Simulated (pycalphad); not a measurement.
All values are pycalphad results on the COST 507 light-alloy database (1999) (1 atm), not direct measurements. The data set is of 1999 and partly superseded. Phase fractions are per mole of atoms.

Question: Give the equilibrium state of Al-97.22W (wt.%) at 2450 K.

Answer: bcc, fraction 0.840, with 99.03 W wt.%; liquid, fraction 0.160, with 75.4 W wt.%.

Question: Give the equilibrium state of Al-97.22W (wt.%) at 1250 K.

Answer: 
```
T = 1250.00 K, P = 101325 Pa, N = 1 mol of atoms
G = -64086 J/mol, H = 24080 J/mol, S = 70.53 J/(mol K)  (SER reference)
chemical potentials (J/mol): Al -69540, W -63023
phase             fraction      x(Al)       x(W)
BCC_A2              0.9217     0.1089     0.8911
AL4W                0.0783     0.8000     0.2000
```

Database names, with the compositions (at.%) that they take in these runs: AL4W: Al 80 W 20. BCC_A2 is bcc.
